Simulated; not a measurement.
# Quick settings and what they miss: FeGe (P1, 6 atoms in the cell)

Self-consistent single point.

```xyz
6
Lattice="4.9976 0.0000 0.0000 -2.4988 4.3280 0.0000 0.0000 0.0000 4.1158" Properties=species:S:1:pos:R:3 pbc="T T T"
Fe     2.5324     0.0720    -0.0678
Fe     1.2898     2.0387     0.0978
Fe    -1.2149     2.2146    -0.0541
Ge    -0.0125     0.0071    -0.0015
Ge     0.0016     2.8915     2.1085
Ge     2.4012     1.4321     2.0328
```
Moments meant for the start (each program seeds them in its own way; μB, in the order of the atoms Fe Fe Fe Ge Ge Ge): 4.0 4.0 4.0 0.0 0.0 0.0.

Level of theory: PBEsol, PAW files made with PBE (plane waves).

Base settings: basis.ecutwfc = 420 eV; kpoints.mp_grid.grid = 4 4 4; hamiltonian.xc = pbesol; hamiltonian.pseudopotentials = {kind: paw} (the program's default PAW files); magnetization.spin_polarized = true; scf.occupations.method = methfessel_paxton; scf.occupations.width = 0.05 eV.

Tight run (finer mesh or higher cutoff; not a proven limit): basis.ecutwfc: 420 eV → 590 eV; kpoints.mp_grid.grid: 4 4 4 → 6 6 6; scf.convergence.dr2_threshold: default (1e-07 eV) → 1e-09 eV. It gave Fermi level (on the code's own zero) 14.06 eV; pressure -8.81 GPa; largest force (vector length) 1.761 eV/Å; size of the cell's spin moment 4.00 μB.

Quick runs, as changes from the base:
- A: the base itself
- B: basis.ecutwfc: 420 eV → 295 eV; hamiltonian.xc: pbesol → lda [LDA (PW92)]

† marks runs with another functional, U, potentials or spin treatment: their distance from the tight run is not a convergence error alone.

The count of work is k-points × plane waves × bands × iterations; it is no time. Core times come from one kind of shared machine and are given to one figure; runs under 30 s give none.

Pressures in the table are the program's without its Pulay estimate, at a fixed set of plane waves; the tight run's value above holds the estimate.

The starting cell comes from a database of computed structures (which also holds hypothetical and non-ambient phases and stackings), without a prior relaxation at this level. Its atoms were displaced at random from the sites of space group no. 191. The magnetic order is the one reached from the typed start; others were not searched systematically. In the base run, with a pressure of about -8 GPa the cell is away from its equilibrium volume at this level. In the base run, forces exceed 1 eV/Å. Without a gap this mesh is coarse (it stands for a supercell whose shortest vector is 16 Å).

```csv
run,pressure less tight (GPa),largest miss in a force vector (eV/Å),size of the net moment less tight (μB/atom),count of work / tight,core time / tight (rough)
A,0.83,0.178,0.07,0.16,0.2
B†,-25.74,0.407,-0.11,0.11,0.1
```

Left out of this page: 4 runs of the series outside the window shown, repeating another row's setting, or not comparable.

Keys are those of the program.
